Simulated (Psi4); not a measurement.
Psi4 input (wB97X-D/6-31G*):

```
memory 1500 MB

molecule {
0 1
O     0.03473276    1.37121049   -0.15560271
C    -0.00200346    0.03729429    0.36420643
H     0.87645921    1.77193603    0.08647695
H     0.00910207    0.07921401    1.46234454
C    -1.31970711   -0.56309653   -0.08808575
C     1.19986002   -0.76878590   -0.10984398
H    -1.35501537   -0.61456154   -1.17813230
H     1.21076781   -0.82473828   -1.20020714
H    -2.15396266    0.04997558    0.25341600
H     2.13534819   -0.30892154    0.21970999
H    -1.44042888   -1.57076510    0.31269607
H     1.17097078   -1.78429425    0.29085725
symmetry c1
no_reorient
no_com
}

set {
  basis 6-31G*
  reference rks
  scf_type pk
  dft_radial_points 99
  dft_spherical_points 590
  e_convergence 1e-8
  d_convergence 1e-7
  maxiter 150
}

e = energy('wb97x-d')
print_out(f'\nFINAL {e:.10f} DIPOLE {variable("CURRENT DIPOLE")[0]:.6f} {variable("CURRENT DIPOLE")[1]:.6f} {variable("CURRENT DIPOLE")[2]:.6f}\n')
```

What final total energy does it give?

-194.29340 Eh.
